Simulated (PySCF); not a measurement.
PySCF input (B3PW91/6-31G* (5d)):

```python
from pyscf import gto, dft

mol = gto.M(
    atom='''
    B    -0.00000000   -0.00000000   -0.81583100
    N     0.00000000    0.00000000    0.38359500
    H     0.00000000    0.00000000    1.39399100
    ''',
    basis='6-31g*',
    charge=1,
    spin=0,
    verbose=4,
)

mf = dft.RKS(mol, xc='b3pw91')
mf.grids.level = 3
mf.conv_tol = 1e-9
mf.max_cycle = 100
mf.max_memory = 1500
mf.kernel()
if not mf.converged:
    mf = mf.newton()
    mf.kernel(mf.make_rdm1())
mf.dip_moment()
```

Output:

```
PySCF version 2.14.0

[INPUT] verbose = 4
[INPUT] num. atoms = 3
[INPUT] num. electrons = 12
[INPUT] charge = 1
[INPUT] spin (= nelec alpha-beta = 2S) = 0
[INPUT] symmetry False subgroup None
[INPUT] Mole.unit = angstrom
[INPUT] Symbol           X                Y                Z      unit          X                Y                Z       unit  Magmom
[INPUT]  1 B      0.000000000000   0.000000000000  -0.815831000000 AA    0.000000000000   0.000000000000  -1.541697153930 Bohr   0.0
[INPUT]  2 N      0.000000000000   0.000000000000   0.383595000000 AA    0.000000000000   0.000000000000   0.724889492753 Bohr   0.0
[INPUT]  3 H      0.000000000000   0.000000000000   1.393991000000 AA    0.000000000000   0.000000000000   2.634261210109 Bohr   0.0

nuclear repulsion = 20.3051789698929
number of shells = 14
number of NR pGTOs = 58
number of NR cGTOs = 30
basis = 6-31g*
ecp = {}

******** <class 'pyscf.dft.rks.RKS'> ********
method = RKS
initial guess = minao
damping factor = 0
level_shift factor = 0
DIIS = <class 'pyscf.scf.diis.CDIIS'>
diis_start_cycle = 1
diis_space = 8
diis_damp = 0
SCF conv_tol = 1e-09
SCF conv_tol_grad = None
SCF max_cycles = 100
direct_scf = True
direct_scf_tol = 1e-13
XC library pyscf.dft.libxc version 7.1.2
    S. Lehtola, C. Steigemann, M. J. T. Oliveira, and M. A. L. Marques,  SoftwareX 7, 1–5 (2018)
XC functionals = b3pw91
    A. D. Becke,  J. Chem. Phys. 98, 5648 (1993)
radial grids:
    Treutler-Ahlrichs [JCP 102, 346 (1995); DOI:10.1063/1.469408] (M4) radial grids

becke partition: Becke, JCP 88, 2547 (1988); DOI:10.1063/1.454033
pruning grids: <function nwchem_prune>
grids dens level: 3
symmetrized grids: False
atomic radii adjust function: <function treutler_atomic_radii_adjust>
small_rho_cutoff = 0
Set gradient conv threshold to 3.16228e-05
Initial guess from minao.
tot grids = 37760
init E= -80.2440805936002
  HOMO = -0.381376720788477  LUMO = -0.250621234924543  gap/eV = 3.55804
cycle= 1 E= -79.5405698099283  delta_E= 0.704  |g|= 0.582  |ddm|= 1.88

WARN: HOMO -0.565930603944566 == LUMO -0.565930603944558

cycle= 2 E= -78.4157055840537  delta_E= 1.12  |g|= 1.75  |ddm|= 1.97
  HOMO = -0.628455087202123  LUMO = -0.518819794982291  gap/eV = 2.98333
cycle= 3 E= -79.6286476450836  delta_E= -1.21  |g|= 0.184  |ddm|= 1.85
  HOMO = -0.613207814075675  LUMO = -0.52438278560816  gap/eV = 2.41705
cycle= 4 E= -79.6394716303337  delta_E= -0.0108  |g|= 0.0441  |ddm|= 0.175
  HOMO = -0.622975125390311  LUMO = -0.528634008516627  gap/eV = 2.56715
cycle= 5 E= -79.6398654643039  delta_E= -0.000394  |g|= 0.0125  |ddm|= 0.0201
  HOMO = -0.622403204132149  LUMO = -0.526427843601837  gap/eV = 2.61162
cycle= 6 E= -79.6399075382936  delta_E= -4.21e-05  |g|= 0.00219  |ddm|= 0.00976
  HOMO = -0.62285668680917  LUMO = -0.526681050081599  gap/eV = 2.61707
cycle= 7 E= -79.6399084641364  delta_E= -9.26e-07  |g|= 0.000726  |ddm|= 0.00137
  HOMO = -0.622860686360874  LUMO = -0.52660725244837  gap/eV = 2.61919
cycle= 8 E= -79.6399085988642  delta_E= -1.35e-07  |g|= 2.58e-05  |ddm|= 0.000498
  HOMO = -0.622855413937291  LUMO = -0.526597941610179  gap/eV = 2.61930
cycle= 9 E= -79.6399085992063  delta_E= -3.42e-10  |g|= 3.18e-06  |ddm|= 3.38e-05
  HOMO = -0.622856094684442  LUMO = -0.526597812755245  gap/eV = 2.61932
Extra cycle  E= -79.6399085992041  delta_E= 2.13e-12  |g|= 5.74e-06  |ddm|= 5.98e-06
converged SCF energy = -79.6399085992041

WARN: System has nonzero charge 1; the dipole moment is origin-dependent.
Location of origin: [0. 0. 0.]

Dipole moment(X, Y, Z, Debye): -0.00000,  0.00000, -3.33868
```

The dipole moment of an ion depends on the origin.

The geometry given is a B3LYP-D3(BJ)/def2-TZVP minimum.
